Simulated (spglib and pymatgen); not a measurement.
**LiV(GeO3)2 in P2₁/c**

```cif
data_Ge8Li4O24V4
_chemical_formula_sum 'Li4 V4 Ge8 O24'
_space_group_name_H-M_alt 'P21/c'
_space_group_IT_number 14
_space_group_name_Hall '-P 2ybc'
_cell_length_a 9.80838
_cell_length_b 8.87554
_cell_length_c 5.47302
_cell_angle_alpha 90.000
_cell_angle_beta 104.365
_cell_angle_gamma 90.000
loop_
_atom_site_label
_atom_site_type_symbol
_atom_site_symmetry_multiplicity
_atom_site_Wyckoff_symbol
_atom_site_fract_x
_atom_site_fract_y
_atom_site_fract_z
_atom_site_occupancy
Li1 Li 4 e 0.75650 0.01530 0.04130 1
V1 V 4 e 0.24800 0.15590 0.45870 1
Ge1 Ge 4 e 0.05190 0.84070 0.31910 1
Ge2 Ge 4 e 0.54470 0.15730 0.26330 1
O1 O 4 e 0.38270 0.47980 0.17400 1
O2 O 4 e 0.13540 0.33260 0.24680 1
O3 O 4 e 0.35820 0.16580 0.17650 1
O4 O 4 e 0.13160 0.00220 0.23980 1
O5 O 4 e 0.61600 0.20990 0.00450 1
O6 O 4 e 0.11170 0.68910 0.15330 1
```

### Question
How many optical modes are there at Γ, of which symmetry, and which show in IR and Raman spectra?

### Answer
Point group 2/m, 40 atoms in the primitive cell, 120 modes. Γ = 30Ag + 30Bg + 30Au + 30Bu. Acoustic: Au + 2Bu. IR active: 29Au + 28Bu. Raman active: 30Ag + 30Bg. Silent: none. (Labels as in phonopy's character tables, standard setting.)

The structure is the DFT-relaxed one (GGA, GGA+U or r2SCAN) of Materials Project entry mp-559680. Worked out with spglib and pymatgen to 0.01 Å.
